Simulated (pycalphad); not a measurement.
# Effect of Ce content in Al-Ce

CALPHAD calculation (pycalphad, COST 507 light-alloy database (1999)), 1 atm. The data set is of 1999 and partly superseded. Amounts are mole fractions of atoms.

```json
[
 {"alloy": "Al-2.1Ce (at.%)", "liquidus (K)": "912", "first solid": "fcc", "solidus (K)": "897", "phases at 900 K": "liquid 0.73, fcc 0.27"},
 {"alloy": "Al-4.2Ce (at.%)", "liquidus (K)": "1008", "first solid": "AL11_CEND3L", "solidus (K)": "897", "phases at 900 K": "liquid 0.94, AL11_CEND3L 0.06"},
 {"alloy": "Al-6.3Ce (at.%)", "liquidus (K)": "1160", "first solid": "AL11_CEND3L", "solidus (K)": "897", "phases at 900 K": "liquid 0.82, AL11_CEND3L 0.18"},
 {"alloy": "Al-25.2Ce (at.%)", "liquidus (K)": "1694", "first solid": "AL2_CEND", "solidus (K)": "1511", "phases at 900 K": "AL3_CEND 0.98, AL2_CEND 0.02"}
]
```

Database names, with the compositions (at.%) that they take in these runs: AL11_CEND3L: Al 79 Ce 21; AL2_CEND: Al 67 Ce 33; AL3_CEND: Al 75 Ce 25.
